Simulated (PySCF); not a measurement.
Gas-phase reaction: 2 ICl + 2 HCl + O₂ = 2 HOI + 4 Cl

Energies from PySCF (xtb for GFN2), thermal terms from the rigid-rotor harmonic-oscillator model, ideal gas at 1 bar. † marks an energy on the PBE0/def2-TZVP geometry and frequencies; other levels use their own. MP2 and CCSD(T) freeze the core. Open shells (unrestricted): O₂ (multiplicity 3), Cl (multiplicity 2, electronic degeneracy 6); the rest are closed-shell singlets. GFN2 has no spin-polarisation term. Spin-orbit splitting is ignored; it lowers the true energy and changes the entropy of Cl. I: scalar-relativistic def2 core potential, no spin-orbit coupling. MP2 isn't extrapolated to the basis-set limit; its ΔH°(298 K) is 486.3 kJ in def2-SVP and 518.5 kJ in def2-TZVPP. CCSD(T) isn't extrapolated to the basis-set limit; its ΔH°(298 K) is 470.6 kJ in def2-SVP and 486.2 kJ in def2-TZVPP. The harmonic model lacks anharmonicity and excited electronic states, which grow with temperature; levels with a mode under 35 cm⁻¹ are left out.

```json
[
 {"level": "CCSD(T)/def2-TZVPP†", "ΔE electronic, kJ": "470", "ΔH°(298 K), kJ": "486", "ΔS°(298 K), J/K": "109", "ΔG°(1600 K), kJ": "301"},
 {"level": "GFN2-xTB", "ΔE electronic, kJ": "301", "ΔH°(298 K), kJ": "320", "ΔS°(298 K), J/K": "109", "ΔG°(1600 K), kJ": "135"},
 {"level": "M06-2X/def2-TZVP†", "ΔE electronic, kJ": "519", "ΔH°(298 K), kJ": "535", "ΔS°(298 K), J/K": "109", "ΔG°(1600 K), kJ": "349"},
 {"level": "MP2/def2-TZVPP†", "ΔE electronic, kJ": "502", "ΔH°(298 K), kJ": "519", "ΔS°(298 K), J/K": "109", "ΔG°(1600 K), kJ": "333"},
 {"level": "PBE0/def2-QZVP†", "ΔE electronic, kJ": "536", "ΔH°(298 K), kJ": "552", "ΔS°(298 K), J/K": "109", "ΔG°(1600 K), kJ": "366"},
 {"level": "PBE0/def2-SVP†", "ΔE electronic, kJ": "551", "ΔH°(298 K), kJ": "567", "ΔS°(298 K), J/K": "109", "ΔG°(1600 K), kJ": "381"},
 {"level": "ωB97X-V/def2-TZVP†", "ΔE electronic, kJ": "532", "ΔH°(298 K), kJ": "548", "ΔS°(298 K), J/K": "109", "ΔG°(1600 K), kJ": "363"}
]
```
ΔH° is lowest at GFN2-xTB and highest at PBE0/def2-SVP†. No reference value is set beside these.
